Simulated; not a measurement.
Unnamed-code run on a (110) slab of TiAl (cut from a parent of space group no. 123; 10 atoms in the cell): self-consistent single point.

Method of the run: PBE (plane waves, PAW; the unnamed code).

```xyz
10
Lattice="4.0903 0.0000 0.0000 0.0000 4.0222 0.0000 0.0000 0.0000 22.0445" Properties=species:S:1:pos:R:3 pbc="T T T"
Ti     0.0000     3.0167     7.0000
Al     2.0452     1.0056     7.0000
Ti     0.0000     1.0056     9.0111
Al     2.0452     3.0167     9.0111
Ti     0.0000     3.0167    11.0223
Al     2.0452     1.0056    11.0223
Ti     0.0000     1.0056    13.0334
Al     2.0452     3.0167    13.0334
Ti     0.0000     3.0167    15.0445
Al     2.0452     1.0056    15.0445
```

Reference input (self-consistent single point, DFT, PBE, plane waves, default PAW files): basis.ecutwfc = 420 eV; kpoints.mp_grid.grid = 5 6 1; hamiltonian.xc = pbe; hamiltonian.pseudopotentials = {kind: paw} (the program's default PAW files); scf.occupations.method = gaussian; scf.occupations.width = 0.1 eV. This run's input differs from it in these lines:

Input for the unnamed code:
```diff
@@ -17,3 +17,3 @@
 basis:
-  ecutwfc: 420.0
+  ecutwfc: 355.0
 kpoints:
```

The program printed (abridged):

```
SCF iter   1: F=—  HF=-15186.425805 eV  |F-HF|=—  |Δ(HF+E_count)|=         —  Δρ=4.36e-3  dr2=6.25e-1  ethr=1.77e-3  ⟨swp⟩=7.2  Hψ=2569  notcnv=0
all-band conjugate gradients solve this SCF's bands
preconditioner: auto → LDOS
SCF iter   2: F=—  HF=-15186.406561 eV  |F-HF|=—  |Δ(HF+E_count)|=   1.92e-2  Δρ=1.77e-3  dr2=5.68e-2  ethr=8.33e-4  ⟨swp⟩=1.9  Hψ=709  notcnv=0  defer=6
   [... lines left out ...]
SCF iter   4: F=—  HF=-15186.407538 eV  |F-HF|=—  |Δ(HF+E_count)|=   4.58e-5  Δρ=1.17e-4  dr2=4.40e-5  ethr=1.46e-6  ⟨swp⟩=2.8  Hψ=801  notcnv=0  defer=6
SCF iter   5: F=—  HF=-15186.407673 eV  |F-HF|=—  |Δ(HF+E_count)|=   1.35e-4  Δρ=3.98e-5  dr2=9.64e-6  ethr=5.86e-8  ⟨swp⟩=3.0  Hψ=1100  notcnv=0  defer=5
SCF iter   6: F=—  HF=-15186.407674 eV  |F-HF|=—  |Δ(HF+E_count)|=   6.69e-7  Δρ=9.53e-6  dr2=6.53e-7  ethr=1.29e-8  ⟨swp⟩=2.0  Hψ=646  notcnv=0  defer=5
SCF iter   7: F=-15186.407674 eV  HF=-15186.407674 eV  |F-HF|=6.08e-8  |Δ(HF+E_count)|=   3.56e-7  Δρ=4.01e-6  dr2=8.36e-8  ethr=1.33e-10  ⟨swp⟩=14.7  Hψ=2883  notcnv=0
SCF 1 converged in 7 iterations: F = -15186.407674 eV  dr2 = 8.36e-8
Free energy (F): -15186.407674 eV
Internal energy: -15186.355851 eV  (E = F + TS)
E sigma→0 (E₀):  -15186.381763 eV
Entropy (-TS):   -0.051823 eV (-5.182 meV/atom)
Fermi energy:    2.797712 eV
--- Forces (eV/Å), atoms counted from 1 ---
  atom   1  Ti     0.00000000     0.00000000     0.44904758
  atom   2  Al     0.00000000     0.00000000     0.16821309
  atom   3  Ti     0.00000000     0.00000000    -0.00251941
  atom   4  Al     0.00000000     0.00000000    -0.33920581
  atom   5  Ti     0.00000000     0.00000000     0.00000000
  atom   6  Al     0.00000000     0.00000000     0.00000000
  atom   7  Ti     0.00000000     0.00000000     0.00251941
  atom   8  Al     0.00000000     0.00000000     0.33920581
  atom   9  Ti     0.00000000     0.00000000    -0.44904758
  atom  10  Al     0.00000000     0.00000000    -0.16821309
--- Stress (GPa, compression-positive) ---
       -2.248037       0.000000       0.000000
        0.000000      -3.752485       0.000000
        0.000000       0.000000      -1.586998
  P = ⅓ Tr σ = -2.5292 GPa (-25.292 kbar)
  The stress holds the Pulay correction. Without it, at fixed plane waves, as pw.x and ABINIT print it: P = -2.8590 GPa
```

The run converged in 7 iterations. Against the reference run the free energy rises by 6.2 meV/atom and the largest force stays at 0.449 eV/Å.

The starting cell has typed, rounded lattice constants, without a prior relaxation at this level. The slab is cut from that crystal, and its faces are unrelaxed. Its lattice was rescaled by up to half a per cent. Spin polarisation is off. The cutoff lies below the one recommended for these files.
